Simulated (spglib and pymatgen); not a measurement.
## Ti6Ga16Rh7 structure problem

This cell was written in a non-standard basis with a shifted origin.

```
Ti6Ga16Rh7
1.0
    6.10723    12.21446     6.10723
    0.00000    -6.10723    -6.10723
   -6.10723     0.00000    -6.10723
Ga Rh Ti
16 7 6
Cartesian
  4.21997   5.36142  -1.86442
  0.88274  -0.40088  -5.20165
  0.88274  -4.08305  -5.20165
 -1.88726  -0.74575  -4.85677
  1.22761   5.36142  -4.85677
 -1.54232   2.02418  -5.20165
  4.21997   8.47629   1.25046
  4.21997   2.36899  -1.86442
 -1.54232  -4.08305  -7.62671
 -1.54232  -0.40088  -7.62671
  1.22755   2.36899  -4.85684
  4.56491   5.70635   0.90558
  1.22755   5.36135  -1.86448
  0.88274  -0.40088  -1.51948
  0.88274   8.13141  -1.51948
  1.22761   2.36906  -1.86442
 -0.32979   6.91888  -3.36056
 -0.32979   0.81165  -3.36056
 -0.32979  -2.24196  -6.41418
 -0.32979   3.86527  -6.41418
  2.72382   3.86527  -3.36056
 -3.38341   0.81165  -6.41418
  2.72382   6.91888  -0.30695
 -3.38341  -4.54866  -9.46779
 -1.07670   3.86527  -3.36056
  2.72382   0.06474  -3.36056
 -3.38341  -2.24196  -7.16109
  2.72382   3.86527   0.43996
  0.41712  -2.24196  -3.36056
```

Determine the space group and list the independent atoms.

Cubic, point group m-3m, Pearson symbol cF116; the primitive cell holds 29 atoms. Sites, in one of the equivalent choices of origin:

Space group Fm-3m (No. 225); a = b = c = 12.214 Å, α = β = γ = 90.00°

```json
[
 {"atom": "Ti", "site": "24e", "symmetry": "4m.m", "x": "0.0000", "y": "0.0000", "z": "0.3112"},
 {"atom": "Ga", "site": "32f", "symmetry": ".3m", "x": "0.1225", "y": "0.1225", "z": "0.1225"},
 {"atom": "Ga", "site": "32f", "symmetry": ".3m", "x": "0.3493", "y": "0.3493", "z": "0.3493"},
 {"atom": "Rh", "site": "4a", "symmetry": "m-3m", "x": "0.0000", "y": "0.0000", "z": "0.0000"},
 {"atom": "Rh", "site": "24d", "symmetry": "m.mm", "x": "0.0000", "y": "0.2500", "z": "0.2500"}
]
```

Structure: Materials Project mp-1193834, relaxed with DFT. (spglib and pymatgen; tolerance 0.01 Å.)
